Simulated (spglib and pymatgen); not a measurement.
**TbTl3 in Pm-3m**

Space group Pm-3m (No. 221); a = 4.7221 Å, b = 4.7221 Å, c = 4.7221 Å, α = 90.00°, β = 90.00°, γ = 90.00°

```
atom  site  symmetry       x       y       z
----  ----  --------  ------  ------  ------
Tb      1a      m-3m  0.0000  0.0000  0.0000
Tl      3c    4/mm.m  0.0000  0.5000  0.5000
```

### Question
Do the factor-group analysis of the Γ-point phonons.

### Answer
Point group m-3m, 4 atoms in the primitive cell, 12 modes. Γ = 3T1u + T2u. Acoustic: T1u. IR active: 2T1u. Raman active: none. Silent: T2u. (Labels as in phonopy's character tables, standard setting.)

### Question
Which tensor components does the point group allow?

### Answer
| Property | Value |
|---|---|
| Point group | m-3m |
| Centre of inversion | yes |
| Chiral (Sohncke) group | no |
| Spontaneous polarisation | forbidden |
| Dielectric tensor | 1 independent; non-zero ε11, ε22, ε33 |
| Piezoelectric tensor | all zero |
| Elastic tensor | 3 independent; non-zero C11, C12, C13, C22, C23, C33, C44, C55, C66 |

(Cartesian frame: a along x, b in the xy plane; Voigt indices.)

The structure is the DFT-relaxed one (GGA, GGA+U or r2SCAN) of Materials Project entry mp-1886. (spglib and pymatgen; tolerance 0.01 Å.)
